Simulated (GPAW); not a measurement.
# Work function of Ta2NO2 MXene monolayer at several levels, part 2 of 2

How far do functional and basis move the work function of Ta2NO2 MXene monolayer?

GPAW 26.7.0; GPAW, PAW setups; layer in a repeated cell with vacuum, relaxation of atoms and in-plane cell (the session's first sound run).

So far, upper work function (eV): step 3 (the slab's potential, PBE, GPAW) 5.27; step 5 (OptPBE vdW: xc = "optPBE-vdW", GPAW, PAW setups, GPAW) 5.54; step 6 (self-consistent run: xc = "vdW-DF2", GPAW, PAW setups, GPAW) 5.79; step 7 (self-consistent run: xc = "RPBE") 5.12; step 8 (self-consistent run: xc = "LDA") 5.67.

### 9. Real-space grid: mode = "fd"

A real-space grid is a second complete basis, so it checks the plane-wave result.

run.py reads:

```python
import json
import numpy as np
from ase import Atoms
from gpaw import GPAW

slab = Atoms(
    ['O', 'Ta', 'N', 'Ta', 'O'],
    positions=[
        [-0.00000, 1.79270, 7.00000],
        [1.55252, 0.89635, 8.09741],
        [-0.00000, -0.00000, 9.30000],
        [-0.00000, 1.79270, 10.50260],
        [1.55252, 0.89635, 11.60001]],
    cell=[[3.10505, 0.0, 0.0], [-1.55252, 2.68905, 0.0], [0.0, 0.0, 18.6]],
    pbc=[True, True, False])

slab.calc = GPAW(mode='fd', h=0.18, xc='PBE', kpts={'size': (12, 12, 1), 'gamma': True},
                 occupations={'name': 'fermi-dirac', 'width': 0.05}, nbands='160%',
                 convergence={'density': 1e-05}, maxiter=200,
                 poissonsolver={'dipolelayer': 'xy'},
                 symmetry={'tolerance': 1e-3}, txt='slab.txt')
result = {}
energy = slab.get_potential_energy()
fermi = slab.calc.get_fermi_level()
v = slab.calc.get_electrostatic_potential().mean((0, 1)) - fermi
n = slab.calc.get_pseudo_density().mean((0, 1))
L = slab.cell[2, 2]
z = np.arange(len(v)) * L / len(v)
low, high = slab.positions[:, 2].min(), slab.positions[:, 2].max()
below, above = np.interp([low - 4.8, high + 4.8], z, v)
slopes = [np.interp(x, z, np.gradient(v, z)) for x in (low - 4.8, high + 4.8)]
eps = np.array([[slab.calc.get_eigenvalues(k, s) for k in range(len(slab.calc.get_ibz_k_points()))]
                for s in range(slab.calc.get_number_of_spins())]) - fermi
top, bottom = eps[eps < 0].max(), eps[eps > 0].min()
dipole = slab.get_dipole_moment()[2]
print(f'energy {energy:.4f} eV, Fermi level {fermi:.4f} eV, dipole {dipole:.5f} e A')
print(f'potential 4.8 A off the faces, from the Fermi level: lower {below:.4f} eV, upper {above:.4f} eV')
print(f'slope of the potential there: lower {slopes[0]:.5f}, upper {slopes[1]:.5f} eV/A')
print(f'nearest levels on the mesh: {top:.4f} and {bottom:.4f} eV')
print('magnetic moment', round(slab.get_magnetic_moment(), 3))
result.update(energy=energy, fermi=fermi, dipole=dipole, below=below, above=above, slopes=slopes, edges=[top, bottom],
              z=z.tolist(), v=v.tolist(), n=n.tolist(), positions=slab.positions.tolist(),
              forces=slab.get_forces(apply_constraint=False).tolist(), moments=slab.get_magnetic_moments().tolist())
json.dump(result, open('result.json', 'w'))
```

The run is started by

```bash
$ OMP_NUM_THREADS=1 OPENBLAS_NUM_THREADS=1 python run.py
```

Run time: 2.7 min. Hardware: 1 thread of Arm Neoverse V1, shared host; peak memory 0.6 GiB.

This step gave:

* dipole along the normal: 1.40e-4 e·Å
* levels nearest the Fermi level on the mesh: -0.03149, 0.01915 eV from the Fermi level
* upper work function: 5.275 eV
* lower work function: 5.277 eV

The upper face's work function is 5.275 eV, against 5.269 eV in the first plane-wave PBE run at this geometry.

### 10. Atomic orbitals: mode = "lcao"

Atom-centred orbitals end a few angstrom from the surface, which tests how much the density's tail matters.

run.py, as its differences from that of step 9:

```diff
@@ -16,4 +16,4 @@
 
-slab.calc = GPAW(mode='fd', h=0.18, xc='PBE', kpts={'size': (12, 12, 1), 'gamma': True},
-                 occupations={'name': 'fermi-dirac', 'width': 0.05}, nbands='160%',
+slab.calc = GPAW(mode='lcao', basis='dzp', h=0.18, xc='PBE', kpts={'size': (12, 12, 1), 'gamma': True},
+                 occupations={'name': 'fermi-dirac', 'width': 0.05}, nbands='120%',
                  convergence={'density': 1e-05}, maxiter=200,
```

The job ended after 4.1 min (1 thread; peak memory 0.31 GiB).

Numbers from this step:

```yaml
levels_nearest_the_fermi_level_on_the_mesh: -0.01310, 0.009523 eV from the Fermi level
upper_work_function: 5.582 eV
lower_work_function: 5.585 eV
```

The upper face's work function is 5.582 eV, against 5.269 eV in the first plane-wave PBE run at this geometry.

### 11. All levels side by side

Times are for 1 thread of Arm Neoverse V1, shared host. Results by setting:

```csv
no.,run,upper work function (eV),lower work function (eV),time,memory (GiB)
1,pw,5.269,5.271,79 s,0.23
2,revPBE,5.127,5.130,79 s,0.23
3,optPBE vdW,5.538,5.541,96 s,0.4
4,vdW DF2,5.789,5.792,90 s,0.4
5,RPBE,5.115,5.118,78 s,0.24
6,LDA,5.674,5.677,78 s,0.23
7,fd,5.275,5.277,2.7 min,0.6
8,lcao,5.582,5.585,4.1 min,0.31
```

### 12. Side by side

Results and costs are gathered.

This step: comparison of work functions, dipole and cost (GPAW 26.7.0).

Ladder, by row:

| step | code | work function, upper (eV) | work function, lower (eV) | dipole (e Å) | wall time (s) | peak memory (GiB) | threads |
| --- | --- | --- | --- | --- | --- | --- | --- |
| pw | GPAW | 5.269 | 5.271 | 1.21e-4 | 78.91 | 0.23 | 1 |
| revPBE | GPAW | 5.127 | 5.13 | 1.21e-4 | 78.87 | 0.23 | 1 |
| optPBE-vdW | GPAW | 5.538 | 5.541 | 1.21e-4 | 95.89 | 0.4 | 1 |
| vdW-DF2 | GPAW | 5.789 | 5.792 | 1.21e-4 | 89.51 | 0.4 | 1 |
| RPBE | GPAW | 5.115 | 5.118 | 1.21e-4 | 78.06 | 0.24 | 1 |
| LDA | GPAW | 5.674 | 5.677 | 1.21e-4 | 78.01 | 0.23 | 1 |
| fd | GPAW | 5.275 | 5.277 | 1.40e-4 | 159.3 | 0.6 | 1 |
| lcao | GPAW | 5.582 | 5.585 | 1.40e-4 | 248.7 | 0.31 | 1 |

### 13. A changed run

One more run, with changed settings.

This step: GPAW, PAW setups; slab in vacuum (GPAW 26.7.0).

run.py, as its differences from that of step 10:

```diff
@@ -3,3 +3,3 @@
 from ase import Atoms
-from gpaw import GPAW
+from gpaw import GPAW, PW
 
@@ -16,5 +16,5 @@
 
-slab.calc = GPAW(mode='lcao', basis='dzp', h=0.18, xc='PBE', kpts={'size': (12, 12, 1), 'gamma': True},
-                 occupations={'name': 'fermi-dirac', 'width': 0.05}, nbands='120%',
-                 convergence={'density': 1e-05}, maxiter=200,
+slab.calc = GPAW(mode=PW(500), xc='PBE', kpts={'size': (12, 12, 1), 'gamma': True},
+                 occupations={'name': 'fermi-dirac', 'width': 1.0}, nbands='160%',
+                 convergence={'density': 1e-05}, maxiter=100,
                  poissonsolver={'dipolelayer': 'xy'},
```

Wall time 2.6 min (1 thread); peak memory 0.24 GiB.

The run finished. A setting was moved off its sound value on purpose, so it serves as a test and not as the result.

The fault put into the input: a smearing of electronvolts (width = 1.0).

The two runs compared:

```
                quantity  this run  sound run  difference
upper work function (eV)    5.7253     5.2687       0.457
lower work function (eV)    5.7281     5.2715       0.457
```

One result that differs is the upper work function, 5.73 eV against 5.27 eV.

### 14. What came out

```json
{
  "work function, both faces": "5.27 eV",
  "dipole along the normal": "1.2e-4 e Å"
}
```

**Reading.** With plane waves and PBE the work function is 5.27 eV on the upper face and 5.27 eV on the lower. Over the sound runs of the table the upper face's work function spans 5.115 (RPBE) to 5.789 eV (vdW-DF2). Atomic orbitals miss the plane-wave value by 0.31 eV, since they describe the tail of the density in the vacuum poorly. The cell holds an odd number of electrons, so without spin polarisation it must come out metallic and without a moment, whatever its true state. The layer's cell and atoms come from the relaxation; spin-orbit coupling and temperature are left out.

[Logs are printed without paths, hosts, clocks, repeated set-up lines and the standing remarks that a program may print on its own settings, such as how far it seeks lower states.]

[Hosts, paths, dates, database ids (printed as entryN), source tags and the programs' standing remarks are cut or masked in the printed files.]
